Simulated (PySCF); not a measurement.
C4H12OSeSi (SMILES CC(C)(C)[Se]O[SiH3]), singlet, at a GFN2-xTB geometry, with bond 18-16 at 2.4 times its length; CASSCF(6,6)/STO-3G (PySCF).

Here is a job for PySCF.
```python
from pyscf import gto, scf, mcscf
import numpy

mol = gto.M(
    atom='''
Se   -0.240676   -0.640191    0.701639
C     1.433097   -0.363569   -0.387502
C     2.515083   -1.171315    0.316588
C     1.169753   -0.880174   -1.791495
C     1.760277    1.120070   -0.395282
H     3.453941   -1.086258   -0.228906
H     2.239627   -2.224638    0.366770
H     2.671883   -0.807342    1.331568
H     0.969457   -1.949906   -1.776244
H     0.307517   -0.373017   -2.219587
H     2.032903   -0.696099   -2.430153
H     0.938698    1.685144   -0.831394
H     1.934704    1.482918    0.616261
H     2.655733    1.303086   -0.988416
O    -1.340939    0.365847   -0.359908
Si   -2.284307    1.662671   -0.080254
H    -3.427465    1.295892    0.754836
H    -3.103694    2.380443   -3.409088
H    -1.529766    2.740742    0.565781
''',
    basis='sto-3g',
    charge=0,
    spin=0,
    verbose=4,
)

mf = scf.RHF(mol)
mf.kernel()
mc = mcscf.CASSCF(mf, 6, 6)
mc.fix_spin_(ss=0.0)
mc.kernel()
occ = numpy.linalg.eigvalsh(mc.fcisolver.make_rdm1(mc.ci, mc.ncas, mc.nelecas))[::-1]
ss = mc.fcisolver.spin_square(mc.ci, mc.ncas, mc.nelecas)[0]
print('natural occupations', occ.round(4), ' <S^2>', round(ss, 4))
```

It wrote (shortened):

```
PySCF version 2.14.0

[INPUT] verbose = 4
[INPUT] num. atoms = 19
[INPUT] num. electrons = 92
[INPUT] charge = 0
[INPUT] spin (= nelec alpha-beta = 2S) = 0
[INPUT] symmetry False subgroup None
[INPUT] Mole.unit = angstrom
[INPUT] Symbol           X                Y                Z      unit          X                Y                Z       unit  Magmom
[...]
nuclear repulsion = 670.556033868378
number of shells = 40
number of NR pGTOs = 192
number of NR cGTOs = 64
basis = sto-3g
ecp = {}

******** <class 'pyscf.scf.hf.RHF'> ********
method = RHF
initial guess = minao
damping factor = 0
level_shift factor = 0
DIIS = <class 'pyscf.scf.diis.CDIIS'>
diis_start_cycle = 1
diis_space = 8
diis_damp = 0
SCF conv_tol = 1e-09
SCF conv_tol_grad = None
SCF max_cycles = 50
direct_scf = True
direct_scf_tol = 1e-13
Set gradient conv threshold to 3.16228e-05
Initial guess from minao.
init E= -2886.50358908306
[...]
cycle= 1 E= -2888.26553628676  delta_E= -1.76  |g|=  1.1  |ddm|= 5.45
[...]
cycle= 2 E= -2888.02978957766  delta_E= 0.236  |g|= 1.39  |ddm|= 4.94
[...]
cycle= 3 E= -2889.14988004943  delta_E= -1.12  |g|= 0.236  |ddm|= 3.77
[...]
cycle= 4 E= -2889.07123868459  delta_E= 0.0786  |g|= 0.362  |ddm|= 2.64
[...]
cycle= 5 E= -2889.262097476  delta_E= -0.191  |g|= 0.0615  |ddm|= 1.46
[...]
cycle= 6 E= -2889.26514104712  delta_E= -0.00304  |g|= 0.0374  |ddm|= 0.167
[...]
cycle= 7 E= -2889.26650640365  delta_E= -0.00137  |g|= 0.0129  |ddm|= 0.126
[...]
cycle= 8 E= -2889.26669540452  delta_E= -0.000189  |g|= 0.00208  |ddm|= 0.0507
[...]
cycle= 9 E= -2889.26670151328  delta_E= -6.11e-06  |g|= 0.0015  |ddm|= 0.0149
[...]
cycle= 10 E= -2889.26670340647  delta_E= -1.89e-06  |g|= 0.00068  |ddm|= 0.00423
[...]
cycle= 11 E= -2889.26670376357  delta_E= -3.57e-07  |g|= 0.000285  |ddm|= 0.00171
[...]
cycle= 12 E= -2889.26670383965  delta_E= -7.61e-08  |g|= 3.05e-05  |ddm|= 0.000938
[...]
cycle= 13 E= -2889.26670384065  delta_E= -1e-09  |g|= 9.5e-06  |ddm|= 0.000108
[...]
cycle= 14 E= -2889.2667038408  delta_E= -1.47e-10  |g|= 3.47e-06  |ddm|= 5.09e-05
[...]
Extra cycle  E= -2889.26670384081  delta_E= -1.86e-11  |g|= 2.65e-06  |ddm|= 1.41e-05
converged SCF energy = -2889.26670384081

******** <class 'pyscf.mcscf.mc1step.CASSCF'> ********
CAS (3e+3e, 6o), ncore = 43, nvir = 15
max_cycle_macro = 50
max_cycle_micro = 4
conv_tol = 1e-07
conv_tol_grad = None
orbital rotation max_stepsize = 0.02
orbital rotation threshold for CI restart = 0.01
augmented hessian ah_max_cycle = 30
augmented hessian ah_conv_tol = 1e-12
augmented hessian ah_linear dependence = 1e-14
augmented hessian ah_level shift = 1e-08
augmented hessian ah_start_tol = 2.5
augmented hessian ah_start_cycle = 3
augmented hessian ah_grad_trust_region = 3
kf_trust_region = 3
kf_interval = 4
ci_response_space = 4
ci_grad_trust_region = 3
with_dep4 0
natorb = False
canonicalization = True
sorting_mo_energy = False
ao2mo_level = 2
internal_rotation = False
******** <class 'pyscf.fci.addons.SpinPenaltyFCISolver'> ********
max. cycles = 50
conv_tol = 1e-08
davidson only = True
linear dependence = 1e-12
level shift = 0.001
max iter space = 12
nroots = 1
pspace_size = 400
spin = None
CASCI E = -2889.45538910102  S^2 = 0.0000000
Set conv_tol_grad to 0.000316228
macro iter   1 ( 21 JK    4 micro), CASSCF E = -2889.46904260972  dE = -1.36535087e-02  S^2 = 0.0000000
               |grad[o]|=0.0606  |grad[c]|=0.0539  |ddm|=0.0535  |maxRot[o]|=0.297
macro iter   2 ( 21 JK    4 micro), CASSCF E = -2889.47399550541  dE = -4.95289569e-03  S^2 = 0.0000000
               |grad[o]|=0.0344  |grad[c]|=0.0671  |ddm|=0.0847  |maxRot[o]|=0.262
macro iter   3 ( 21 JK    4 micro), CASSCF E = -2889.48107487821  dE = -7.07937280e-03  S^2 = 0.0000000
               |grad[o]|=0.0288  |grad[c]|=0.0963  |ddm|=0.0365  |maxRot[o]|=0.157
macro iter   4 ( 21 JK    4 micro), CASSCF E = -2889.49145153412  dE = -1.03766559e-02  S^2 = 0.0000000
               |grad[o]|=0.0251  |grad[c]|=0.0246  |ddm|=0.0138  |maxRot[o]|=0.177
macro iter   5 ( 21 JK    4 micro), CASSCF E = -2889.49373029343  dE = -2.27875931e-03  S^2 = 0.0000000
               |grad[o]|=0.0189  |grad[c]|=0.0201  |ddm|=0.0107  |maxRot[o]|= 0.12
macro iter   6 ( 21 JK    4 micro), CASSCF E = -2889.49451596787  dE = -7.85674434e-04  S^2 = 0.0000000
               |grad[o]|=0.017  |grad[c]|=0.0218  |ddm|=0.0102  |maxRot[o]|=0.0828
macro iter   7 ( 21 JK    4 micro), CASSCF E = -2889.49462348036  dE = -1.07512495e-04  S^2 = 0.0000000
               |grad[o]|=0.0159  |grad[c]|=0.0167  |ddm|=0.0134  |maxRot[o]|=0.0415
macro iter   8 ( 21 JK    4 micro), CASSCF E = -2889.49466142381  dE = -3.79434468e-05  S^2 = 0.0000000
               |grad[o]|=0.0154  |grad[c]|=0.0158  |ddm|=0.016  |maxRot[o]|=0.0099
macro iter   9 ( 21 JK    4 micro), CASSCF E = -2889.49466588256  dE = -4.45875321e-06  S^2 = 0.0000000
               |grad[o]|=0.0152  |grad[c]|=0.0156  |ddm|=0.0168  |maxRot[o]|=0.00882
macro iter  10 ( 21 JK    4 micro), CASSCF E = -2889.49463793994  dE =  2.79426254e-05  S^2 = 0.0000000
               |grad[o]|=0.0152  |grad[c]|=0.0155  |ddm|=0.0172  |maxRot[o]|=0.00725
macro iter  11 ( 17 JK    4 micro), CASSCF E = -2889.49628160277  dE = -1.64366284e-03  S^2 = 0.0000000
               |grad[o]|=0.0152  |grad[c]|=0.00356  |ddm|=0.0037  |maxRot[o]|=0.027
macro iter  12 ( 11 JK    3 micro), CASSCF E = -2889.49763923976  dE = -1.35763699e-03  S^2 = 0.0000000
               |grad[o]|=0.013  |grad[c]|=0.00241  |ddm|=0.00331  |maxRot[o]|=0.0249
macro iter  13 ( 21 JK    4 micro), CASSCF E = -2889.49772880874  dE = -8.95689786e-05  S^2 = 0.0000000
               |grad[o]|=0.011  |grad[c]|=0.0101  |ddm|=0.00977  |maxRot[o]|=0.00484
macro iter  14 ( 21 JK    4 micro), CASSCF E = -2889.49771120321  dE =  1.76055319e-05  S^2 = 0.0000000
               |grad[o]|=0.0109  |grad[c]|=0.0121  |ddm|=0.0126  |maxRot[o]|=0.00251
macro iter  15 ( 15 JK    4 micro), CASSCF E = -2889.49897991350  dE = -1.26871029e-03  S^2 = 0.0000000
               |grad[o]|=0.011  |grad[c]|=0.00275  |ddm|=0.00401  |maxRot[o]|=0.0335
macro iter  16 ( 20 JK    4 micro), CASSCF E = -2889.49937024753  dE = -3.90334027e-04  S^2 = 0.0000000
               |grad[o]|=0.00857  |grad[c]|=0.00754  |ddm|=0.00791  |maxRot[o]|=0.0107
macro iter  17 ( 21 JK    4 micro), CASSCF E = -2889.49938494354  dE = -1.46960074e-05  S^2 = 0.0000000
               |grad[o]|=0.00775  |grad[c]|=0.00914  |ddm|=0.00881  |maxRot[o]|=0.00183
macro iter  18 ( 21 JK    4 micro), CASSCF E = -2889.49936004831  dE =  2.48952279e-05  S^2 = 0.0000000
               |grad[o]|=0.00775  |grad[c]|=0.0117  |ddm|=0.0116  |maxRot[o]|=0.00175
macro iter  19 ( 21 JK    4 micro), CASSCF E = -2889.50034799059  dE = -9.87942284e-04  S^2 = 0.0000000
               |grad[o]|=0.00789  |grad[c]|=0.0025  |ddm|=0.00227  |maxRot[o]|=0.0405
macro iter  20 ( 21 JK    4 micro), CASSCF E = -2889.50038496881  dE = -3.69782183e-05  S^2 = 0.0000000
               |grad[o]|=0.00476  |grad[c]|=0.00569  |ddm|=0.00544  |maxRot[o]|=0.00454
macro iter  21 ( 20 JK    4 micro), CASSCF E = -2889.50010745306  dE =  2.77515755e-04  S^2 = 0.0000000
               |grad[o]|=0.00474  |grad[c]|=0.00625  |ddm|=0.00515  |maxRot[o]|=0.0142
macro iter  22 ( 21 JK    4 micro), CASSCF E = -2889.50068247763  dE = -5.75024576e-04  S^2 = 0.0000000
               |grad[o]|=0.00582  |grad[c]|=0.00193  |ddm|=0.00172  |maxRot[o]|=0.034
macro iter  23 ( 14 JK    4 micro), CASSCF E = -2889.50079643086  dE = -1.13953225e-04  S^2 = 0.0000000
               |grad[o]|=0.0032  |grad[c]|=0.00271  |ddm|=0.00325  |maxRot[o]|=0.00923
macro iter  24 ( 13 JK    4 micro), CASSCF E = -2889.50079726947  dE = -8.38614142e-07  S^2 = 0.0000000
               |grad[o]|=0.00254  |grad[c]|=0.0029  |ddm|=0.00272  |maxRot[o]|=0.000281
macro iter  25 (  4 JK    1 micro), CASSCF E = -2889.50095877194  dE = -1.61502465e-04  S^2 = 0.0000000
               |grad[o]|=0.00258  |grad[c]|=0.0037  |ddm|=0.00338  |maxRot[o]|=0.0323
macro iter  26 (  6 JK    2 micro), CASSCF E = -2889.50095937023  dE = -5.98289262e-07  S^2 = 0.0000000
               |grad[o]|=0.00051  |grad[c]|=7.82e-05  |ddm|=0.000488  |maxRot[o]|=0.0014
macro iter  27 (  3 JK    1 micro), CASSCF E = -2889.50095937459  dE = -4.36330083e-09  S^2 = 0.0000000
               |grad[o]|=3.3e-05  |grad[c]|=3.37e-05  |ddm|=6.2e-05  |maxRot[o]|=0.000105
1-step CASSCF converged in  27 macro (480 JK  99 micro) steps
CASSCF canonicalization
Density matrix diagonal elements [1.95476273 1.94299644 1.14383418 0.85717511 0.0587685  0.04246303]
CASSCF energy = -2889.50095937459
CASCI E = -2889.50095937459  E(CI) = -5.93324578035526  S^2 = 0.0000000
natural occupations [1.9594 1.9459 1.1411 0.8576 0.0558 0.0403]  <S^2> 0.0
```
